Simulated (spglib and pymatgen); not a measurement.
# Nd(CrB$_{3}$)$_{2}$ in Immm

```cif
data_B12Cr4Nd2
_chemical_formula_sum 'Nd2 Cr4 B12'
_space_group_name_H-M_alt 'Immm'
_space_group_IT_number 71
_space_group_name_Hall '-I 2 2'
_cell_length_a 3.10621
_cell_length_b 6.56687
_cell_length_c 8.34680
_cell_angle_alpha 90.000
_cell_angle_beta 90.000
_cell_angle_gamma 90.000
loop_
_atom_site_label
_atom_site_type_symbol
_atom_site_symmetry_multiplicity
_atom_site_Wyckoff_symbol
_atom_site_fract_x
_atom_site_fract_y
_atom_site_fract_z
_atom_site_occupancy
Nd1 Nd 2 d 0.00000 0.50000 0.00000 1
Cr1 Cr 4 i 0.00000 0.00000 0.15382 1
B1 B 4 h 0.50000 0.13937 0.00000 1
B2 B 8 l 0.00000 0.26445 0.30247 1
```

Task: Do the factor-group analysis of the Γ-point phonons.

Result: Point group mmm, 9 atoms in the primitive cell, 27 modes. Γ = 4Ag + 2B1g + 2B2g + 4B3g + Au + 5B1u + 5B2u + 4B3u. Acoustic: B1u + B2u + B3u. IR active: 4B1u + 4B2u + 3B3u. Raman active: 4Ag + 2B1g + 2B2g + 4B3g. Silent: Au. (Labels as in phonopy's character tables, standard setting.)

Structure: Materials Project mp-1078775, relaxed with DFT. Analysis: spglib and pymatgen, 0.01 Å.
